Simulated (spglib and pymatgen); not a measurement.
Space group P4₂/mcm (No. 132); a = 5.1885 Å, b = 5.1885 Å, c = 9.7064 Å, α = 90.00°, β = 90.00°, γ = 90.00°

| atom | site | symmetry | x | y | z |
|---|---|---|---|---|---|
| K | 2d | -42m | 0.5000 | 0.5000 | 0.2500 |
| Sb | 2a | m.mm | 0.0000 | 0.0000 | 0.0000 |
| F | 8o | ..m | 0.1830 | 0.1830 | 0.3629 |
| F | 4i | m.2m | 0.2593 | 0.2593 | 0.0000 |

Problem. Generate every atomic position in the conventional cell.

Solution. 16 atoms, in fractional coordinates:

```json
[
 {"atom": "K", "x": "0.5000", "y": "0.5000", "z": "0.2500"},
 {"atom": "K", "x": "0.5000", "y": "0.5000", "z": "0.7500"},
 {"atom": "Sb", "x": "0.0000", "y": "0.0000", "z": "0.0000"},
 {"atom": "Sb", "x": "0.0000", "y": "0.0000", "z": "0.5000"},
 {"atom": "F", "x": "0.1830", "y": "0.1830", "z": "0.3629"},
 {"atom": "F", "x": "0.1830", "y": "0.1830", "z": "0.6371"},
 {"atom": "F", "x": "0.1830", "y": "0.8170", "z": "0.1371"},
 {"atom": "F", "x": "0.1830", "y": "0.8170", "z": "0.8629"},
 {"atom": "F", "x": "0.8170", "y": "0.1830", "z": "0.1371"},
 {"atom": "F", "x": "0.8170", "y": "0.1830", "z": "0.8629"},
 {"atom": "F", "x": "0.8170", "y": "0.8170", "z": "0.3629"},
 {"atom": "F", "x": "0.8170", "y": "0.8170", "z": "0.6371"},
 {"atom": "F", "x": "0.2593", "y": "0.2593", "z": "0.0000"},
 {"atom": "F", "x": "0.2593", "y": "0.7407", "z": "0.5000"},
 {"atom": "F", "x": "0.7407", "y": "0.2593", "z": "0.5000"},
 {"atom": "F", "x": "0.7407", "y": "0.7407", "z": "0.0000"}
]
```

Structure: Materials Project mp-556888, relaxed with DFT. Analysis: spglib and pymatgen, 0.01 Å.
